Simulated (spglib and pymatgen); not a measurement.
Total pair distribution g(r) of the ideal crystal, all pairs weighted alike, broadened by a Gaussian of σ = 0.08 Å:

(r (Å), g(r)): (2.6, 0.00); (2.7, 0.01); (2.8, 0.16); (2.9, 1.13); (3.0, 2.42); (3.1, 5.02); (3.2, 5.00); (3.3, 1.14); (3.4, 0.06); (3.5, 0.00); (3.6, 0.00); (3.7, 0.00); (3.8, 0.02); (3.9, 0.20); (4.0, 0.46); (4.1, 0.31); (4.2, 0.75); (4.3, 2.43); (4.4, 4.63); (4.5, 4.09); (4.6, 1.80); (4.7, 0.25); (4.8, 0.03); (4.9, 0.13); (5.0, 0.18); (5.1, 0.08); (5.2, 0.32); (5.3, 1.34); (5.4, 2.29); (5.5, 1.36); (5.6, 0.59); (5.7, 0.29); (5.8, 0.07); (5.9, 0.17); (6.0, 0.27)

Problem. Which structure gives this pair distribution?
A. K4NaCl5, I4/m (No. 87), a = b = 9.7426 Å, c = 6.2110 Å, α = β = γ = 90.00°
B. K4NaCl5, C2/m (No. 12), a = 14.4652 Å, b = 4.3471 Å, c = 10.6950 Å, α = γ = 90.00°, β = 119.59°
C. K4NaCl5, R-3m, hexagonal axes (No. 166), a = b = 4.4046 Å, c = 54.2846 Å, α = β = 90.00°, γ = 120.00°

Solution. C, K4NaCl5, R-3m, hexagonal axes (No. 166), a = b = 4.4046 Å, c = 54.2846 Å, α = β = 90.00°, γ = 120.00°

Other candidates: K4NaCl5, DFT-relaxed, Materials Project mp-1223869; K4NaCl5, DFT-relaxed, Materials Project mp-1223871.

Structure: Materials Project mp-1223916, relaxed with DFT. (spglib and pymatgen; tolerance 0.01 Å.)
